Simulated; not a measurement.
# GdCuN2: Hubbard U from linear response

Aim: a Hubbard U for Cu and Gd in GdCuN2 from linear response.

Program: an electronic-structure code. Level of theory: functionals named at each step; plane waves, U on orthogonalised atomic orbitals unless named otherwise, collinear spin, no spin–orbit coupling. Results are calculated unless marked as measured.

## 1. The starting structure

It takes space group Amm2 (No. 38, orthorhombic). The conventional cell has a = 3.490 Å, b = 4.332 Å, c = 6.572 Å, α = 90.00°, β = 90.00°, γ = 90.00°. Nearest to Gd lie 8 N at 2.54 to 2.86 Å. Nearest to Cu lie 4 N at 1.96 to 2.09 Å. N has 1 N at 1.44 Å and 2 Cu at 1.96 to 2.09 Å and 4 Gd at 2.54 to 2.86 Å nearest. invented: TbFeC2 (Amm2) with Cu for Fe, Gd for Tb, N for C. Farther neighbours and most contacts between anions are not listed.

This cell was built for the study (invented: TbFeC2 (Amm2) with Cu for Fe, Gd for Tb, N for C), not taken from an experiment; the compound need not form in this structure.

The cell was relaxed beforehand under PBEsol with U = 7.2 eV on Cu d and U = 7.2 eV on Gd f, ortho-atomic projectors, from parallel moments.

## 2. The reference order

The response depends on the magnetic state, so a state is chosen first, with a typed U.

3 starts were run under PBE with U = 6.12 eV on Cu d and U = 6.12 eV on Gd f, ortho-atomic projectors; the lowest per atom is taken, and its run is shown. Energies are taken at zero occupation width.

File input.yaml:

```yaml
crystal:
  lattice:
    - [3.490164926, 0.0, 0.0]
    - [0.0, 4.331811532, 6.57164917]
    - [0.0, 0.0, 6.57164917]
  atoms:
    - { symbol: Gd, position: [0.0, 0.0, 0.015696682], spin: 7.0 }
    - { symbol: Gd, position: [0.0, 0.5, 0.015696682], spin: -7.0 }
    - { symbol: Cu, position: [0.5, 0.0, 0.390245717], spin: 1.0 }
    - { symbol: Cu, position: [0.5, 0.5, 0.390245717], spin: -1.0 }
    - { symbol: "N", position: [0.5, 0.8336244525, 0.855904303] }
    - { symbol: "N", position: [0.5, 0.3336244525, 0.855904303] }
    - { symbol: "N", position: [0.5, 0.1663755475, 0.523153208] }
    - { symbol: "N", position: [0.5, 0.6663755475, 0.523153208] }
magnetization:
  spin_polarized: true
kpoints:
  mp_grid: { grid: [7, 7, 7] }
hamiltonian:
  xc: pbe
  hubbard:
    sites:
      - { species: Cu, l: d, u_eff: 6.12 }
      - { species: Gd, l: f, u_eff: 6.12 }
    projectors: ortho-atomic
scf:
  occupations: { method: fermi_dirac, width: 0.05 }
output:
  eigenvalues: true
  write_density: true
  write_potential: true
  elf: true
  volumetric_format: npy
```

Started as:

```bash
> dft run input.yaml --threads 4 --pin off --max-ram 8192MiB --backend cpu --events-out ev --progress --plain --runs-dir out
```

Numbers of over 12 decimals in the logs are rounded to 6 here.

Log:

```text
Engine: dft, aarch64-unknown-linux-gnu
Pseudopotentials: kind: paw
Pseudopotential: Gd, paw, valence charge 18, recommended cutoff 420 eV (normal), Gd.paw
Pseudopotential: Cu, paw, valence charge 19, recommended cutoff 420 eV (normal), Cu.paw
Pseudopotential: N, paw, valence charge 5, recommended cutoff 420 eV (normal), N.paw
Functional definition: PBE
  parameter kappa = 0.804
  parameter beta = 0.066725
  exchange = pbe_x(kappa = kappa, mu = beta*pi^2/3)
  correlation = pbe_c(beta = beta)
Crystal: 8 atoms, lattice volume = 99.355 Å³
Basis set: ecut = 420 eV, 1929 PW (Γ)
Bands: 66, of which v1, the nominal top of the filled ones, is band 47 counted from 1 (46 counted from 0)
Symmetry: 4 space group operations
Space group: Pmm2 (ITA 25), of the structure as read, at distance tolerance 4.6e-5 Å
Magnetic group: BNS 25.64 (UNI 162), of the structure as read, at distance tolerance 4.6e-5 Å
k-points: 64 of 343 (time reversal used)
Non-local potential: Gd, projectors of the file, l = 0: 3, l = 1: 2, l = 2: 2, l = 3: 3
Non-local potential: Cu, projectors of the file, l = 0: 3, l = 1: 2, l = 2: 3, l = 3: 1
Non-local potential: N, projectors of the file, l = 0: 2, l = 1: 2, l = 2: 1
PAW form: soft (Blöchl's): semilocal exchange-correlation on the pseudo side does not see the compensation charge
PAW one-centre angular grid: Gd, 590 points (default); XC on 64 Gauss nodes
PAW one-centre angular grid: Cu, 590 points (default); XC on 64 Gauss nodes
PAW one-centre angular grid: N, 110 points (default); XC on 64 Gauss nodes
[...]
Spin contamination: 7.0713 ħ² per cell (⟨S²⟩ above its minimum at these occupations)
Per-site moments (μB) at R_I (Å): [(6.964987, 1.046719), (-6.964987, 1.046719), (-0.00620333, 0.807117), (0.00620333, 0.807117), (0.014304, 0.594584), (-0.014304, 0.594584), (0.014304, 0.594584), (-0.014304, 0.594584)]
Free energy (F): -33448.651758 eV
Harris-Foulkes:  -33448.651758 eV  (|F-HF|=2.74e-8)
Internal energy: -33448.633712 eV  (E = F + TS)
E sigma→0 (E₀):  -33448.642735 eV
Entropy (-TS):   -0.018047 eV (-2.256 meV/atom)
Fermi energy:    15.694050 eV
--- Per-component energies (eV) ---
  E_band       = -690.953243
  E_kinetic    = 1935.507608
  E_local      = -13862.492564  (includes V_loc(G=0)·N_el)
  E_nonlocal   = 1553.672744
  E_hartree    = 6018.253442
  E_xc         = -888.742516
  E_vxc        = -1046.269720  (∫ρ·V_xc dr)
  E_hubbard    = 1.986865  (on-site DFT+U / exact-exchange correction)
  E_vhub       = -98.651793  (the Hubbard potential's part of the band-sum identity)
  E_paw        = -16743.677990  (= ΣΔE_a)
  E_vpaw       = -1209.237743  (= ΣTr[D̂ρ^β])
  E_aug_tail   = 0.001001  (compensation charges beyond the density's cutoff)
  E_ewald      = -11463.142302
  E_smearing   = -0.018047  (= −TS)
  E_closure    = -0.000000  (closes the sum)
  Σ components = -33448.651758   (vs F -33448.651758, Δ=0.00e0)
--- Band table (eV; the first three rows and the last of 128) ---
  k-point 0 ↑: bands = [... 43 lower, 13.5350, 15.0562, 15.0752, 15.0870, 16.1197, 16.3944, 17.1166, 18.1972, ... 15 higher]
  k-point 1 ↑: bands = [... 43 lower, 13.4692, 14.8658, 15.1394, 15.4873, 15.6952, 16.5296, 17.1294, 18.1363, ... 15 higher]
  k-point 2 ↑: bands = [... 43 lower, 13.4728, 14.6096, 14.7449, 15.1512, 16.2927, 16.8692, 17.3383, 18.1809, ... 15 higher]
  k-point 63 ↓: bands = [... 43 lower, 14.0377, 14.4715, 14.5878, 15.0612, 15.1629, 15.5648, 18.3920, 18.4498, ... 15 higher]
Occupation matrices written to <dir>
[key lines of the parts left out:]
SCF converged after 14 iterations
Magnetization: 0.0000 μB (47.0000 up, 47.0000 down)
```

Wall time 24 s (4 threads of Arm Neoverse V2, shared host); peak memory 0.94 GiB.

The column dr2 measures how far the density is from self-consistency, as an energy; F and HF (Harris–Foulkes) agree once it is small.

```
                         start  atoms        final state  energy (meV an atom)
                   parallel ++      4      ferromagnetic                   0.4
compensated q=(0,1/2,1/2) +−+−      8  antiferromagnetic                   0.0
compensated q=(1/2,0,1/2) +−+−      8  antiferromagnetic                   1.0
```

Spin moment in the sphere by atom:

```
atom  spin moment in the sphere (μB)
 Gd1                            6.96
 Gd2                           -6.96
 Cu3                           -0.01
 Cu4                            0.01
  N5                            0.01
  N6                           -0.01
  N7                            0.01
  N8                           -0.01
```

Spin density of the compensated q=(0,1/2,1/2) +−+− start:

Spin density in the bc plane at fractional x = 0.500, with atoms of Cu and N within 0.2 Å of it.

Ten even steps from '0' (-3.53 × 1e-2 e/Å³) to '9' (3.53 × 1e-2 e/Å³), each cell a mean:
```
6665325554433346744455
5665421555443345784445
5555540155444444598445
5555553134544444468654
5455554434445444455655
5444555444445554445555
4543445554454565544455
4554344555554456554444
4568644555554313554444
4457985556655420144433
3445787555665542124443
3344566555566554334444
5444445555545555544444
4444444444455555555555
5444444444445555555555
5544554433344554455666
6554455443334455445566
6654445544333455544556
```
Columns run along b (7.9 Å), rows up along c (6.6 Å). Atoms in or near the plane, at fractional coordinates: Cu at (0.00, 0.39), Cu at (0.50, 0.39), N at (0.83, 0.86), N at (0.33, 0.86), N at (0.17, 0.52), N at (0.67, 0.52).

## 3. PBE

A run without U, to see what the plain functional makes of this start.

File input.yaml:

```yaml
crystal:
  lattice:
    - [3.490164926, 0.0, 0.0]
    - [0.0, 4.331811532, 6.57164917]
    - [0.0, 0.0, 6.57164917]
  atoms:
    - { symbol: Gd, position: [0.0, 0.0, 0.015696682], spin: 7.7 }
    - { symbol: Gd, position: [0.0, 0.5, 0.015696682], spin: -7.7 }
    - { symbol: Cu, position: [0.5, 0.0, 0.390245717] }
    - { symbol: Cu, position: [0.5, 0.5, 0.390245717] }
    - { symbol: "N", position: [0.5, 0.8336244525, 0.855904303] }
    - { symbol: "N", position: [0.5, 0.3336244525, 0.855904303] }
    - { symbol: "N", position: [0.5, 0.1663755475, 0.523153208] }
    - { symbol: "N", position: [0.5, 0.6663755475, 0.523153208] }
magnetization:
  spin_polarized: true
kpoints:
  mp_grid: { grid: [8, 8, 8] }
hamiltonian:
  xc: pbe
scf:
  occupations: { method: fermi_dirac, width: 0.05 }
output:
  eigenvalues: true
```

Log:

```text
[...]
Crystal: 8 atoms, lattice volume = 99.355 Å³
Basis set: ecut = 420 eV, 1929 PW (Γ)
Bands: 66, of which v1, the nominal top of the filled ones, is band 47 counted from 1 (46 counted from 0)
Symmetry: 4 space group operations
[...]
k-points: 125 of 512 (time reversal used)
[...]
Starting moments: Σ|m| = 15.4 μB on 2 of 8 sites
[...]
SCF iter   1: F=—  HF=-33461.048962 eV  |F-HF|=—  |Δ(HF+E_count)|=         —  Δρ=1.94e-1 (↑1.94e-1 ↓1.94e-1)  dr2=1.29e2  dr2_m=6.33e-2  M=0.000 μB ∫|m|=14.262 μB  β_m=0.30  ethr=3.10e-3  ⟨swp⟩=5.4  Hψ=26042  notcnv=0  defer=480
[...]
SCF iter  16: F=-33451.392982 eV  HF=-33451.392982 eV  |F-HF|=1.10e-8  |Δ(HF+E_count)|=   2.70e-8  Δρ=2.06e-6 (↑2.06e-6 ↓2.06e-6)  dr2=1.60e-8  dr2_m=4.87e-10  M=0.000 μB ∫|m|=14.009 μB  ethr=1.06e-10  ⟨swp⟩=9.6  Hψ=27506  notcnv=0
SCF 1 converged in 16 iterations: F = -33451.392982 eV  dr2 = 1.60e-8
[...]
SCF converged after 16 iterations
Magnetization: 0.0000 μB (47.0000 up, 47.0000 down)
Absolute magnetization: 14.0130 μB (∫|ρ↑−ρ↓|, with the PAW one-centre terms)
[...]
Per-site moments (μB) at R_I (Å): [(6.782936, 1.046719), (-6.782936, 1.046719), (-0.010904, 0.807117), (0.010904, 0.807117), (0.00786506, 0.594584), (-0.00786506, 0.594584), (0.00786506, 0.594584), (-0.00786506, 0.594584)]
Free energy (F): -33451.392982 eV
[...]
Internal energy: -33451.371861 eV  (E = F + TS)
E sigma→0 (E₀):  -33451.382421 eV
Entropy (-TS):   -0.021121 eV (-2.640 meV/atom)
Fermi energy:    15.783855 eV
[...]
--- Band table (eV; the first three rows and the last of 250) ---
  k-point 0 ↑: bands = [... 43 lower, 13.6022, 14.9540, 15.2811, 15.3661, 16.1970, 16.3409, 16.5261, 16.5567, ... 15 higher]
  k-point 1 ↑: bands = [... 43 lower, 13.7759, 14.9899, 15.1420, 15.6305, 15.9027, 16.4033, 16.5241, 16.5843, ... 15 higher]
  k-point 2 ↑: bands = [... 43 lower, 13.9781, 14.8579, 15.1562, 15.1950, 16.2484, 16.4276, 16.5170, 16.5719, ... 15 higher]
  k-point 124 ↓: bands = [... 43 lower, 14.4937, 14.6889, 14.7865, 15.0445, 15.0571, 15.3703, 16.4066, 16.6004, ... 15 higher]
```

Run time: 44 s. Hardware: 4 threads; peak memory 1.2 GiB; 2.9 min of CPU time.

Numbers from this step:

```yaml
magnetization: 0 μB
final_state: antiferromagnetic
largest_moment: 6.783 μB
```

## 4. PBE, one cell

The cheapest recipe shifts the site in the one cell.

Changes to input.yaml since step 3:

```diff
@@ -17,5 +17,10 @@
 kpoints:
-  mp_grid: { grid: [8, 8, 8] }
+  mp_grid: { grid: [5, 5, 5] }
 hamiltonian:
   xc: pbe
+  hubbard:
+    sites:
+      - { species: Cu, l: d, u_eff: linear-response }
+      - { species: Gd, l: f, u_eff: linear-response }
+    projectors: ortho-atomic
 scf:
```

Log:

```text
[...]
davidson cushion auto → off  (block headroom 19 ≥ Hubbard manifold empty extent 7; pin scf.eigensolver.cushion to override)
LR-U cycle 1: input U_eff = [0.000, 0.000, 0.000, 0.000] eV
Crystal: 8 atoms, lattice volume = 99.355 Å³
Basis set: ecut = 420 eV, 1929 PW (Γ)
Bands: 66, of which v1, the nominal top of the filled ones, is band 47 counted from 1 (46 counted from 0)
Symmetry: 4 space group operations
[...]
k-points: 27 of 125 (time reversal used)
[...]
Starting moments: Σ|m| = 15.4 μB on 2 of 8 sites
[...]
SCF iter   1: F=—  HF=-33488.997267 eV  |F-HF|=—  |Δ(HF+E_count)|=         —  Δρ=7.07e-1 (↑7.07e-1 ↓7.07e-1)  dr2=1.76e3  dr2_m=6.31e1  M=0.000 μB ∫|m|=1.748 μB  β_m=0.30  ethr=1.00e-1  ⟨swp⟩=4.4  Hψ=4519  notcnv=0
[...]
SCF iter   9: F=—  HF=-33443.332005 eV  |F-HF|=—  |Δ(HF+E_count)|=    7.03e0  Δρ=3.95e-2 (↑3.95e-2 ↓3.95e-2)  dr2=6.18e0  dr2_m=1.50e-3  M=0.000 μB ∫|m|=14.150 μB  β_m=0.30  ethr=1.01e-2  ⟨swp⟩=3.0  Hψ=3667  notcnv=0
[...]
spin-set hold released at iteration 9 (site moments contracting): the magnetisation degrees of freedom join the quasi-Newton model from the next iteration; the mixer history was flushed
iter 10 solved again at ethr=3.85e-4 eV; its pass at ethr=6.57e-3 eV (dr2=3.62e-1 eV) is discarded
[...]
SCF iter  27: F=-33451.398795 eV  HF=-33451.398795 eV  |F-HF|=0.00e0  |Δ(HF+E_count)|=    0.00e0  Δρ=3.75e-8 (↑3.75e-8 ↓3.75e-8)  dr2=4.76e-12  dr2_m=1.95e-13  M=0.000 μB ∫|m|=13.992 μB  ethr=2.50e-12 (applied; sched 1.00e-12)  ⟨swp⟩=2.0  Hψ=3074  notcnv=0
SCF 1 converged in 27 iterations: F = -33451.398795 eV  dr2 = 4.76e-12
[...]
Starting moments: Σ|m| = 15.4 μB on 2 of 8 sites; this step starts from the density that it was given
[...]
the translation (0, 0.5, 0) carries every atom to within crystal.symmetry.tolerance of an atom of its element with the starting moment reversed, but both spin channels are solved: the Hamiltonian holds a term that the translation does not carry onto itself
[...]
SCF 2 converged in 16 iterations: F = -33451.308561 eV  dr2 = 6.70e-13
[...]
SCF 3 converged in 14 iterations: F = -33451.489046 eV  dr2 = 9.65e-12
[...]
SCF 4 converged in 15 iterations: F = -33451.279007 eV  dr2 = 3.30e-12
[...]
SCF 5 converged in 15 iterations: F = -33451.518591 eV  dr2 = 3.41e-12
LR-U cycle 1: largest |computed − input| of the U and V asked for = 9.4884 eV
LR-U result after 1 cycle(s), on one cell, whose images are shifted too, at d_alpha = 0.0125 eV:
  orbit [0]: n₀ = 7.2194, χ₀ = -0.2474 eV⁻¹, χ = -0.1155 eV⁻¹, U = 4.586 eV, projected Ū = 4.586 eV over the magnetic orbit of site 0 (written back: yes)
[...]
Projection onto the magnetic group — largest deviation of an averaged readout from the mean over its partners: max |U − Ū| = 0.0e0 eV
Signs of the perturbation — the screened responses to the two lie 0.17 % off their mean on orbit [0]
[...]
SCF 6 converged in 15 iterations: F = -33447.954965 eV  dr2 = 1.99e-8
SCF converged after 15 iterations
Magnetization: 0.0000 μB (47.0000 up, 47.0000 down)
Absolute magnetization: 14.4345 μB (∫|ρ↑−ρ↓|, with the PAW one-centre terms)
[...]
Per-site moments (μB) at R_I (Å): [(6.947242, 1.046719), (-6.947242, 1.046719), (-0.00532411, 0.807117), (0.00532411, 0.807117), (0.013167, 0.594584), (-0.013167, 0.594584), (0.013167, 0.594584), (-0.013167, 0.594584)]
Free energy (F): -33447.954965 eV
[...]
Internal energy: -33447.938555 eV  (E = F + TS)
E sigma→0 (E₀):  -33447.946760 eV
Entropy (-TS):   -0.016410 eV (-2.051 meV/atom)
Fermi energy:    15.624792 eV
[...]
--- Band table (eV; the first three rows and the last of 54) ---
  k-point 0 ↑: bands = [... 43 lower, 13.5219, 14.9458, 14.9658, 15.0429, 16.0159, 16.3123, 17.0029, 17.8045, ... 15 higher]
  k-point 1 ↑: bands = [... 43 lower, 13.3004, 14.6944, 15.1016, 15.1078, 15.7875, 16.5710, 17.0759, 17.7660, ... 15 higher]
  k-point 2 ↑: bands = [... 43 lower, 13.2355, 13.5616, 14.8370, 15.0203, 16.4273, 17.0134, 17.6171, 17.7070, ... 15 higher]
  k-point 26 ↓: bands = [... 43 lower, 13.7155, 14.3933, 14.5243, 15.0768, 15.2479, 15.6772, 17.6979, 17.7886, ... 15 higher]
Occupation matrices written to <dir>
```

Run time: 1.7 min. Hardware: 4 threads; peak memory 0.74 GiB.

Bare and screened response, and U:

```
site  electrons  χ₀ (1/eV)  χ (1/eV)  U (eV)
 Gd1      7.219    -0.2474   -0.1154    4.59
 Gd2      7.219    -0.2474   -0.1154    4.59
 Cu3      9.583    -0.1479  -0.06129    9.49
 Cu4      9.583    -0.1479  -0.06129    9.49
```

For Gd1 the on-site elements alone give 1/χ₀ − 1/χ = 4.62 eV, the inverses of the full matrices 4.50 eV, and the program reports 4.59 eV, after an interpolation towards a dense mesh that it makes on unshifted meshes and on single cells of several shells. The state, moments and gap printed next belong to the closing SCF at this U.

Read from the output:

| Item | Value |
| --- | --- |
| magnetization | 0 μB |
| final state | antiferromagnetic |
| largest moment | 6.947 μB |

U on Cu is 9.49 eV. All images of the site are shifted together here, so the value is not converged.

## 5. PBE, q-mesh 2×2×2

A mesh of wavevectors stands for a supercell in which the shifted site is farther from its images.

Changes to input.yaml since step 4:

```diff
@@ -17,3 +17,3 @@
 kpoints:
-  mp_grid: { grid: [5, 5, 5] }
+  mp_grid: { grid: [6, 4, 8] }
 hamiltonian:
@@ -25,2 +25,3 @@
     projectors: ortho-atomic
+    lr: { qmesh: [2, 2, 2] }
 scf:
```

Log:

```text
Engine: dft, aarch64-unknown-linux-gnu
Pseudopotentials: kind: paw
Pseudopotential: Gd, paw, valence charge 18, recommended cutoff 420 eV (normal), Gd.paw
Pseudopotential: Cu, paw, valence charge 19, recommended cutoff 420 eV (normal), Cu.paw
Pseudopotential: N, paw, valence charge 5, recommended cutoff 420 eV (normal), N.paw
Functional definition: PBE
  parameter kappa = 0.804
  parameter beta = 0.066725
  exchange = pbe_x(kappa = kappa, mu = beta*pi^2/3)
  correlation = pbe_c(beta = beta)
davidson cushion auto → off  (block headroom 19 ≥ Hubbard manifold empty extent 7; pin scf.eigensolver.cushion to override)
LR-U cycle 1: input U_eff = [0.000, 0.000, 0.000, 0.000] eV
Crystal: 8 atoms, lattice volume = 99.355 Å³
Basis set: ecut = 420 eV, 1929 PW (Γ)
Bands: 66, of which v1, the nominal top of the filled ones, is band 47 counted from 1 (46 counted from 0)
Symmetry: 4 space group operations
Space group: Pmm2 (ITA 25), of the structure as read, at distance tolerance 4.6e-5 Å
Magnetic group: BNS 25.64 (UNI 162), of the structure as read, at distance tolerance 4.6e-5 Å
k-points: 52 of 192 (time reversal used)
Non-local potential: Gd, projectors of the file, l = 0: 3, l = 1: 2, l = 2: 2, l = 3: 3
Non-local potential: Cu, projectors of the file, l = 0: 3, l = 1: 2, l = 2: 3, l = 3: 1
Non-local potential: N, projectors of the file, l = 0: 2, l = 1: 2, l = 2: 1
PAW form: soft (Blöchl's): semilocal exchange-correlation on the pseudo side does not see the compensation charge
PAW one-centre angular grid: Gd, 590 points (default); XC on 64 Gauss nodes
PAW one-centre angular grid: Cu, 590 points (default); XC on 64 Gauss nodes
PAW one-centre angular grid: N, 110 points (default); XC on 64 Gauss nodes
[...]
SCF iter  26: F=—  HF=-33451.394463 eV  |F-HF|=—  |Δ(HF+E_count)|=  2.91e-11  Δρ=3.69e-7 (↑3.69e-7 ↓3.69e-7)  dr2=4.30e-10  dr2_m=1.12e-12  M=0.000 μB ∫|m|=14.003 μB  β_m=0.92  ethr=2.71e-12 (applied; sched 2.29e-12)  ⟨swp⟩=3.1  Hψ=6307  notcnv=0
SCF iter  27: F=—  HF=-33451.394463 eV  |F-HF|=—  |Δ(HF+E_count)|=  2.18e-11  Δρ=7.45e-8 (↑7.45e-8 ↓7.45e-8)  dr2=2.20e-11  dr2_m=1.46e-12  M=0.000 μB ∫|m|=14.003 μB  β_m=0.86  ethr=2.50e-12 (applied; sched 1.00e-12)  ⟨swp⟩=2.0  Hψ=5918  notcnv=0
SCF iter  28: F=-33451.394463 eV  HF=-33451.394463 eV  |F-HF|=7.28e-12  |Δ(HF+E_count)|=  7.28e-12  Δρ=2.55e-8 (↑2.55e-8 ↓2.55e-8)  dr2=2.52e-12  dr2_m=3.72e-14  M=0.000 μB ∫|m|=14.003 μB  ethr=2.50e-12 (applied; sched 1.00e-12)  ⟨swp⟩=2.0  Hψ=5918  notcnv=0
SCF 1 converged in 28 iterations: F = -33451.394463 eV  dr2 = 2.52e-12
[...]
LR-U reference ψ shed before the perturbed-orbit SCFs — 0.20 GiB of wavefunction and exchange-operator storage released
NSCF: frozen V_eff on 52 k-points
NSCF: frozen V_eff on 52 k-points
DFPT response loops at q = (0, 0, 0) (fractional): preconditioner auto → Kerker (q_TF=auto, 2.703 Å⁻¹) (partly filled bands, converged f_vac=0.005); β = 1.00, the filter's whole step (`scf.mixing.beta` (0.30) is not read by the response loops under this deck's `scf.mixing.preconditioner`; to damp them name `kerker` or `kerker_dos`, under which they read `scf.mixing.beta`, and type it under 1.00, their step now; both keys bind the ground state too); Broyden in place of MSR1
NSCF: frozen V_eff on 104 k-points
DFPT response loops at q = (0, 0, -0.5) (fractional): mixed as the last ones told, above
NSCF: frozen V_eff on 104 k-points
DFPT response loops at q = (0, -0.5, 0) (fractional): mixed as the last ones told, above
NSCF: frozen V_eff on 104 k-points
DFPT response loops at q = (0, -0.5, -0.5) (fractional): mixed as the last ones told, above
NSCF: frozen V_eff on 104 k-points
DFPT response loops at q = (-0.5, 0, 0) (fractional): mixed as the last ones told, above
NSCF: frozen V_eff on 104 k-points
DFPT response loops at q = (-0.5, 0, -0.5) (fractional): mixed as the last ones told, above
```

It took 11 min on 4 threads; peak memory 1.8 GiB.

The run was stopped unfinished when the time set aside for it ran out, so what it printed is not taken as a result.

(Continued in part 2 of 2.)

[Logs and program files are shortened in this print: banners, set-up blocks, solver, clock and traceback lines can be left out without a mark of their own.]

[Logs are printed without paths, hosts, clocks, repeated set-up lines and the standing remarks that a program may print on its own settings, such as how far it seeks lower states.]

[Hosts, paths, dates, database ids (printed as entryN), source tags and the programs' standing remarks are cut or masked in the printed files.]

[Where a cell is said to come from a database of computed structures, the database is the Materials Project.]
